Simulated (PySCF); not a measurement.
C4H7BO, SMILES C1B(CC=1C)O. Heavy atoms are numbered as in [CH3:1][C:2]1=[CH:3][B:4]([OH:5])[CH2:6]1. Hydrogens are named by the atom that carries them.

Geometry: PBE0-D3(BJ)/def2-SVP. This is a generated structure with no PubChem entry under its InChIKey; it may be hypothetical. The values are those of a single conformer.

All values below come from KT2/pcSseg-1 run with PySCF.

GIAO shieldings, no solvent; atoms alike by connectivity are averaged. δ = σ(ref) − σ: ¹³C against TMS (σ = 185.1 ppm); ¹¹B against BF3 (σ = 89.8 ppm); ¹⁷O against H2O (σ = 330.4 ppm); ¹H against TMS (σ = 31.47 ppm), references at their B3LYP-D3(BJ)/def2-TZVP geometries, non-relativistic.

Q: Estimate the chemical shifts. (The exact figures need the calculation; the answer reports its results.)

A: 
```json
[
 {"nucleus": "¹³C", "atoms": "C2", "count": "1", "δ (ppm)": "181.1"},
 {"nucleus": "¹³C", "atoms": "C3 (CH)", "count": "1", "δ (ppm)": "130.1"},
 {"nucleus": "¹³C", "atoms": "C6 (CH2)", "count": "1", "δ (ppm)": "31.0"},
 {"nucleus": "¹³C", "atoms": "C1 (CH3)", "count": "1", "δ (ppm)": "28.2"},
 {"nucleus": "¹¹B", "atoms": "B4", "count": "1", "δ (ppm)": "28.0"},
 {"nucleus": "¹⁷O", "atoms": "O5 (OH)", "count": "1", "δ (ppm)": "156.9"},
 {"nucleus": "¹H", "atoms": "H on C3", "count": "1", "δ (ppm)": "5.83"},
 {"nucleus": "¹H", "atoms": "H on O5", "count": "1", "δ (ppm)": "5.06"},
 {"nucleus": "¹H", "atoms": "H on C1", "count": "3", "δ (ppm)": "2.48"},
 {"nucleus": "¹H", "atoms": "H on C6", "count": "2", "δ (ppm)": "1.89"}
]
```
